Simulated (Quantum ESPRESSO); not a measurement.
CsRb2InBr6, space group Fm-3m (No. 225):

```yaml
crystal:
  lattice:
    - [0.00000, 6.09186, 6.09186]
    - [6.09186, 0.00000, 6.09186]
    - [6.09186, 6.09186, 0.00000]
  atoms:
    - { symbol: Cs, position: [0.50000, 0.50000, 0.50000] }
    - { symbol: Rb, position: [0.75000, 0.75000, 0.75000] }
    - { symbol: Rb, position: [0.25000, 0.25000, 0.25000] }
    - { symbol: In, position: [0.00000, 0.00000, 0.00000] }
    - { symbol: Br, position: [0.77775, 0.22225, 0.22225] }
    - { symbol: Br, position: [0.22225, 0.77775, 0.77775] }
    - { symbol: Br, position: [0.22225, 0.77775, 0.22225] }
    - { symbol: Br, position: [0.77775, 0.22225, 0.77775] }
    - { symbol: Br, position: [0.22225, 0.22225, 0.77775] }
    - { symbol: Br, position: [0.77775, 0.77775, 0.22225] }
```
The cell comes from the Materials Project (a computed structure). It is CsRb2InBr6 in Fm-3m; whether this form has been observed was not checked. Stability against distortions was not tested.

| site | Wyckoff letter | site symmetry |
|---|---|---|
| Cs | b | m-3m |
| Rb | c | -43m |
| In | a | m-3m |
| Br | e | 4mm |

Cores are frozen. Against all-electron runs on small test molecules, this scheme's |Vzz| missed by −5 % on Br.

Q: Where does symmetry force the field gradient to vanish or to be axial, and what does the PAW reconstruction of the field gradient on a scalar-relativistic PBE ground state (a modified build of Quantum ESPRESSO, JTH datasets) give?

A: 
| site | by symmetry | Vzz (a.u.) | η_Q |
|---|---|---|---|
| Cs | vanishes (cubic site) | 0 | – |
| Rb | vanishes (cubic site) | 0 | – |
| In | vanishes (cubic site) | 0 | – |
| Br | axial, η = 0 (an axis of order 3 or more) | 2.472 | 0.00 |
